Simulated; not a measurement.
Breaking the Si1–Si2 bond in H4Si2 (SMILES [SiH2]=[SiH2]) (multiplicity 1 held, fragments rigid). Energies count from the point at 2.159 Å.
Geometry at that point (charge 0, multiplicity 1):
```xyz
6

Si    -1.0632    -0.0337     0.1832
Si     1.0632     0.0337    -0.1832
H     -1.8786     1.1724    -0.0738
H     -1.8023    -1.2861    -0.0831
H      1.8786    -1.1724     0.0738
H      1.8023     1.2861     0.0831
```

U- levels take the lowest unrestricted solution at each point, which mixes spins at long bonds. Active spaces are followed from a long bond inwards. Levels need not reach the same state.

Correlated levels freeze the cores.

Programs: an electronic-structure code (Gaussian basis) for Hartree–Fock, density functionals and correlated methods.

Energies in eV.

```
R (Å)  U-CCSD/cc-pV(D+d)Z  CASSCF(4,4)/cc-pV(D+d)Z  FIC-MRCISD on CASSCF(4,4)/cc-pV(D+d)Z  FIC-MRCISD+Q on CASSCF(4,4)/cc-pV(D+d)Z
-----  ------------------  -----------------------  -------------------------------------  ---------------------------------------
1.727                3.32                     3.60                                   3.44                                     3.42
1.943                0.65                     0.79                                   0.72                                     0.71
2.159                0.00                     0.00                                   0.00                                     0.00
2.375                0.26                     0.13                                   0.19                                     0.20
2.591                0.84                     0.64                                   0.75                                     0.76
2.915                1.81                     1.55                                   1.73                                     1.75
3.238                2.69                     2.34                                   2.56                                     2.58
3.778                3.06                     2.70                                   3.10                                     3.16
4.318                3.02                     2.61                                   3.06                                     3.13
4.965                2.99                     2.57                                   3.04                                     3.12
5.829                2.99                     2.56                                   3.03                                     3.12
6.908                2.99                     2.56                                   3.04                                     3.12
```

Doubts at one or more of the structures used: a spin-contaminated determinant (U-CCSD/cc-pV(D+d)Z); T1 above 0.05 (U-CCSD/cc-pV(D+d)Z).

The program is an electronic-structure code.
